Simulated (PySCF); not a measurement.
Gas-phase reaction: BH₂ + 3 O + H ⇌ B(OH)₃

Computed with PySCF (xtb for GFN2) and rigid-rotor harmonic-oscillator thermochemistry at 1 bar. S°(298 K) at PBE0/def2-TZVP differs from the NASA 1993 table for BH₂ (+14 J/mol/K); whether the harmonic model or the table's entry is off was not settled. † marks an energy on the PBE0/def2-TZVP geometry and frequencies; other levels use their own. CCSD(T) freezes the core. 6-31G* has spherical d functions here. Open shells (unrestricted): BH₂ (multiplicity 2), O (multiplicity 3, electronic degeneracy 9), H (multiplicity 2); the rest are closed-shell singlets. GFN2 has no spin-polarisation term. Spin-orbit splitting is ignored; it lowers the true energy and changes the entropy of O. B3LYP is the form with VWN-RPA correlation. CCSD(T) isn't extrapolated to the basis-set limit; its ΔH°(298 K) is -2147.7 kJ in def2-SVP and -2218.2 kJ in def2-TZVPP. The harmonic model lacks anharmonicity and excited electronic states, which grow with temperature; levels with a mode under 35 cm⁻¹ are left out. Internal rotation in B(OH)₃ is treated as a harmonic vibration of one conformer, which makes the entropy rough.

ΔH° and ΔS° at 298 K: B3LYP/6-31G* -2184 kJ, -524 J/K; CCSD(T)/def2-TZVPP† -2218 kJ, -524 J/K; GFN2-xTB -3257 kJ, -522 J/K; HF/6-31G* -1451 kJ, -526 J/K; M06-2X/def2-TZVP† -2290 kJ, -524 J/K; PBE/def2-TZVP† -2329 kJ, -524 J/K.

Task: With the heat capacities included, give log10 K (1 bar) at 600, 1600, 1800, 2000, 2500 K from B3LYP/6-31G*, CCSD(T)/def2-TZVPP†, GFN2-xTB, HF/6-31G*, M06-2X/def2-TZVP†, PBE/def2-TZVP†.

Result: 
| T (K) | B3LYP/6-31G* | CCSD(T)/def2-TZVPP† | GFN2-xTB | HF/6-31G* | M06-2X/def2-TZVP† | PBE/def2-TZVP† |
|---|---|---|---|---|---|---|
| 600 | 162.4 | 165.4 | 255.9 | 98.4 | 171.7 | 175.0 |
| 1600 | 42.9 | 44.0 | 78.1 | 18.7 | 46.4 | 47.6 |
| 1800 | 35.0 | 35.9 | 66.3 | 13.4 | 38.0 | 39.2 |
| 2000 | 28.6 | 29.5 | 56.8 | 9.2 | 31.4 | 32.4 |
| 2500 | 17.1 | 17.8 | 39.8 | 1.5 | 19.3 | 20.1 |
